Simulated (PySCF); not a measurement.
Gas-phase reaction: InCl3 + 2 H → InH2Cl + Cl2

Method: PySCF energies plus ideal-gas RRHO corrections (1 bar). † marks an energy on the PBE0/def2-TZVP geometry and frequencies. CCSD(T) freezes the core. Open shells (unrestricted): H (multiplicity 2); the rest are closed-shell singlets. B3LYP is the form with VWN-RPA correlation. In: scalar-relativistic def2 core potential, no spin-orbit coupling. InH2Cl: computed as isolated molecules; such fragments, hydroxides, amides, oligomers or adducts are transient or little studied in the gas. CCSD(T) isn't extrapolated to the basis-set limit; its ΔH°(298 K) is -25.0 kJ in def2-SVP and -65.5 kJ in def2-TZVPP. The harmonic model lacks anharmonicity and excited electronic states, which grow with temperature; levels with a mode under 35 cm⁻¹ are left out. Soft modes under 120 cm⁻¹ make the harmonic entropy rough for InCl3.

ΔH° and ΔS° at 298 K: B3LYP/def2-TZVP† -92 kJ, -71 J/K; BLYP/def2-TZVP† -99 kJ, -71 J/K; CCSD(T)/def2-SVP† -25 kJ, -71 J/K.

With the heat capacities included, give log10 K (1 bar) at 500, 600, 1000, 1200, 1600 K from B3LYP/def2-TZVP†, BLYP/def2-TZVP†, CCSD(T)/def2-SVP†.


```csv
T (K),B3LYP/def2-TZVP†,BLYP/def2-TZVP†,CCSD(T)/def2-SVP†
500,5.7,6.5,-1.3
600,4.0,4.7,-1.8
1000,0.4,0.8,-3.0
1200,-0.5,-0.2,-3.4
1600,-1.7,-1.4,-3.9
```
